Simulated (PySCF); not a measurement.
Gas-phase reaction: CrO₃ + 2 ClO → CrO₂Cl₂ + 3 O

Method: PySCF energies plus ideal-gas RRHO corrections (1 bar). † marks an energy on the PBE0/def2-TZVP geometry and frequencies. Open shells (unrestricted): ClO (multiplicity 2), O (multiplicity 3); the rest are closed-shell singlets. Spin-orbit splitting is ignored; it lowers the true energy and changes the entropy of ClO, O. B3LYP is the form with VWN-RPA correlation. Strong static correlation: CrO₃.

r2SCAN/def2-TZVP† gives ΔH°(298 K) = 344 kJ.

**Question.** What do B3LYP/def2-TZVP†, PBE0/def2-QZVP†, ωB97M-V/def2-TZVP† give?

**Answer.** B3LYP/def2-TZVP†: 343 kJ; PBE0/def2-QZVP†: 326 kJ; ωB97M-V/def2-TZVP†: 325 kJ. For scale, ΔH°(298 K) is 344 kJ at this level, 325 kJ at ωB97M-V/def2-TZVP†, and runs from 270 to 1075 kJ over the 14 levels computed.
